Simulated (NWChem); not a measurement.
```json
[
 {"": "A", "SMILES": "[O+]#[C-]->[Cu][I]", "formula": "CCuIO", "geometry optimised at": "PBE0/def2-SVP"},
 {"": "B", "SMILES": "[SiH3][SnH]", "formula": "SnSiH4, singlet", "geometry optimised at": "PBE0/def2-SVP"},
 {"": "C", "SMILES": "[Cl][In]([Cl])[GeH3]", "formula": "InGeH3Cl2", "geometry optimised at": "PBE-D3(BJ)/def2-SVP"},
 {"": "D", "SMILES": "[OH][In]([F])[F]", "formula": "InHOF2", "geometry optimised at": "PBE-D3(BJ)/def2-SVP"}
]
```

Question: Rank by dipole moment, lowest first, as NWChem gives it at B3LYP/3-21G, non-relativistic. Flexible species stand in one conformer each, which need not be the lowest.

Answer: B (1.10 D), D (2.13 D), A (2.47 D), C (4.65 D)
